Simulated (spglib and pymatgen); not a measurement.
## YbAgO$_{2}$ in R-3m

Space group R-3m, hexagonal axes (No. 166); a = b = 3.5075 Å, c = 18.5987 Å, α = β = 90.00°, γ = 120.00°

```
atom  site  symmetry       x       y       z
----  ----  --------  ------  ------  ------
Yb      3b       -3m  0.0000  0.0000  0.5000
Ag      3a       -3m  0.0000  0.0000  0.0000
O       6c        3m  0.0000  0.0000  0.1072
```

Problem. What layers does a cut along (001) meet, and what is the surface unit cell?

Solution. Surface mesh 3.507 Å × 3.507 Å, angle 120.0°, area 10.65 Å². The stacking repeats (up to a lateral shift) every 6.200 Å. Layers (atoms within 0.1 Å grouped), per mesh:

| layer | height (Å) | atoms | formal charge | gap to next (Å) |
|---|---|---|---|---|
| 1 | 0.00 | Ag | +1 | 1.99 |
| 2 | 1.99 | O | -2 | 1.11 |
| 3 | 3.10 | Yb | +3 | 1.11 |
| 4 | 4.21 | O | -2 | 1.99 |

With formal charges Yb +3, Ag +1, O -2: every repeat unit of whole layers carries a dipole, Tasker type III (polar); the ideal cut needs charge compensation.

Coordinates from mp-13166 of the Materials Project (computed, not measured). By spglib and pymatgen, symprec 0.01 Å.
